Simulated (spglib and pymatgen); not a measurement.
Space group R-3, hexagonal axes (No. 148); a = 9.338 Å, b = 9.338 Å, c = 11.742 Å, α = 90.00°, β = 90.00°, γ = 120.00°

```
atom  site  symmetry       x       y       z
----  ----  --------  ------  ------  ------
Tl      3a       -3.  0.0000  0.0000  0.0000
Mo     18f         1  0.0110  0.1725  0.4018
S       6c        3.  0.0000  0.0000  0.2471
S      18f         1  0.0173  0.3742  0.2500
```

Q: List all atoms of the conventional cell.

A: 45 atoms, in fractional coordinates:

```json
[
 {"atom": "Tl", "x": "0.0000", "y": "0.0000", "z": "0.0000"},
 {"atom": "Tl", "x": "0.3333", "y": "0.6667", "z": "0.6667"},
 {"atom": "Tl", "x": "0.6667", "y": "0.3333", "z": "0.3333"},
 {"atom": "Mo", "x": "0.0110", "y": "0.1725", "z": "0.4018"},
 {"atom": "Mo", "x": "0.1608", "y": "0.5052", "z": "0.0685"},
 {"atom": "Mo", "x": "0.1615", "y": "0.9890", "z": "0.4018"},
 {"atom": "Mo", "x": "0.1718", "y": "0.6777", "z": "0.2649"},
 {"atom": "Mo", "x": "0.1725", "y": "0.1615", "z": "0.5982"},
 {"atom": "Mo", "x": "0.3223", "y": "0.4942", "z": "0.2649"},
 {"atom": "Mo", "x": "0.3443", "y": "0.8392", "z": "0.0685"},
 {"atom": "Mo", "x": "0.4942", "y": "0.1718", "z": "0.7351"},
 {"atom": "Mo", "x": "0.4948", "y": "0.6557", "z": "0.0685"},
 {"atom": "Mo", "x": "0.5052", "y": "0.3443", "z": "0.9315"},
 {"atom": "Mo", "x": "0.5058", "y": "0.8282", "z": "0.2649"},
 {"atom": "Mo", "x": "0.6557", "y": "0.1608", "z": "0.9315"},
 {"atom": "Mo", "x": "0.6777", "y": "0.5058", "z": "0.7351"},
 {"atom": "Mo", "x": "0.8275", "y": "0.8385", "z": "0.4018"},
 {"atom": "Mo", "x": "0.8282", "y": "0.3223", "z": "0.7351"},
 {"atom": "Mo", "x": "0.8385", "y": "0.0110", "z": "0.5982"},
 {"atom": "Mo", "x": "0.8392", "y": "0.4948", "z": "0.9315"},
 {"atom": "Mo", "x": "0.9890", "y": "0.8275", "z": "0.5982"},
 {"atom": "S", "x": "0.0000", "y": "0.0000", "z": "0.2471"},
 {"atom": "S", "x": "0.0000", "y": "0.0000", "z": "0.7529"},
 {"atom": "S", "x": "0.3333", "y": "0.6667", "z": "0.4196"},
 {"atom": "S", "x": "0.3333", "y": "0.6667", "z": "0.9138"},
 {"atom": "S", "x": "0.6667", "y": "0.3333", "z": "0.0862"},
 {"atom": "S", "x": "0.6667", "y": "0.3333", "z": "0.5804"},
 {"atom": "S", "x": "0.0173", "y": "0.3742", "z": "0.2500"},
 {"atom": "S", "x": "0.0236", "y": "0.3160", "z": "0.5833"},
 {"atom": "S", "x": "0.0409", "y": "0.6902", "z": "0.0833"},
 {"atom": "S", "x": "0.2925", "y": "0.9764", "z": "0.5833"},
 {"atom": "S", "x": "0.3098", "y": "0.3506", "z": "0.0833"},
 {"atom": "S", "x": "0.3160", "y": "0.2925", "z": "0.4167"},
 {"atom": "S", "x": "0.3506", "y": "0.0409", "z": "0.9167"},
 {"atom": "S", "x": "0.3569", "y": "0.9827", "z": "0.2500"},
 {"atom": "S", "x": "0.3742", "y": "0.3569", "z": "0.7500"},
 {"atom": "S", "x": "0.6258", "y": "0.6431", "z": "0.2500"},
 {"atom": "S", "x": "0.6431", "y": "0.0173", "z": "0.7500"},
 {"atom": "S", "x": "0.6494", "y": "0.9591", "z": "0.0833"},
 {"atom": "S", "x": "0.6840", "y": "0.7075", "z": "0.5833"},
 {"atom": "S", "x": "0.6902", "y": "0.6494", "z": "0.9167"},
 {"atom": "S", "x": "0.7075", "y": "0.0236", "z": "0.4167"},
 {"atom": "S", "x": "0.9591", "y": "0.3098", "z": "0.9167"},
 {"atom": "S", "x": "0.9764", "y": "0.6840", "z": "0.4167"},
 {"atom": "S", "x": "0.9827", "y": "0.6258", "z": "0.7500"}
]
```

The structure is the DFT-relaxed one (GGA, GGA+U or r2SCAN) of Materials Project entry mp-1103859. (spglib and pymatgen; tolerance 0.01 Å.)
